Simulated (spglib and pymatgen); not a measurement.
Simulated powder pattern, Fe Kα, λ = 1.93735 Å (kinematic, ideal powder, no thermal factors, no anomalous dispersion; the 14 strongest lines at most, above 1 %, up to 2θ = 90°):

```json
[
 {"2θ (°)": "25.86", "I/Imax (%)": "22"},
 {"2θ (°)": "29.95", "I/Imax (%)": "23"},
 {"2θ (°)": "31.04", "I/Imax (%)": "32"},
 {"2θ (°)": "37.41", "I/Imax (%)": "56"},
 {"2θ (°)": "39.97", "I/Imax (%)": "53"},
 {"2θ (°)": "43.32", "I/Imax (%)": "74"},
 {"2θ (°)": "43.67", "I/Imax (%)": "100"},
 {"2θ (°)": "45.60", "I/Imax (%)": "21"},
 {"2θ (°)": "58.18", "I/Imax (%)": "11"},
 {"2θ (°)": "64.71", "I/Imax (%)": "27"},
 {"2θ (°)": "67.75", "I/Imax (%)": "29"},
 {"2θ (°)": "72.60", "I/Imax (%)": "26"},
 {"2θ (°)": "72.92", "I/Imax (%)": "24"},
 {"2θ (°)": "85.58", "I/Imax (%)": "14"}
]
```

Pick the candidate that matches the pattern.
A. Tb5Si3C, P6₃/mcm (No. 193), a = b = 8.4917 Å, c = 6.4779 Å, α = β = 90.00°, γ = 120.00°
B. Sm5Ge3C, P6₃/mcm (No. 193), a = b = 8.7361 Å, c = 6.6486 Å, α = β = 90.00°, γ = 120.00°
C. Sm5Si3C, P6₃/mcm (No. 193), a = b = 8.6584 Å, c = 6.6005 Å, α = β = 90.00°, γ = 120.00°
D. SmCO4, Pnma (No. 62), a = 7.2459 Å, b = 4.9379 Å, c = 8.4299 Å, α = β = γ = 90.00°

C, Sm5Si3C, P6₃/mcm (No. 193), a = b = 8.6584 Å, c = 6.6005 Å, α = β = 90.00°, γ = 120.00°

Other candidates: Tb5Si3C, DFT-relaxed, Materials Project mp-1105676; SmCO4, DFT-relaxed, Materials Project mp-1191822; Sm5Ge3C, DFT-relaxed, Materials Project mp-1188536.

Structure: Materials Project mp-1189584, relaxed with DFT. By spglib and pymatgen, symprec 0.01 Å.
